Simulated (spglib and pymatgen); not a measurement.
**BIr in P-6m2**

Space group P-6m2 (No. 187); a = b = 3.042 Å, c = 2.703 Å, α = β = 90.00°, γ = 120.00°

```tsv
atom	site	symmetry	x	y	z
B	1b	-6m2	0.0000	0.0000	0.5000
Ir	1e	-6m2	0.6667	0.3333	0.0000
```

**Question.** How many optical modes are there at Γ, of which symmetry, and which show in IR and Raman spectra?

**Answer.** Point group -6m2, 2 atoms in the primitive cell, 6 modes. Γ = 2E' + 2A2''. Acoustic: E' + A2''. IR active: E' + A2''. Raman active: E'. Silent: none. (Labels as in phonopy's character tables, standard setting.)

Coordinates from mp-1183252 of the Materials Project (computed, not measured). Analysis: spglib and pymatgen, 0.01 Å.
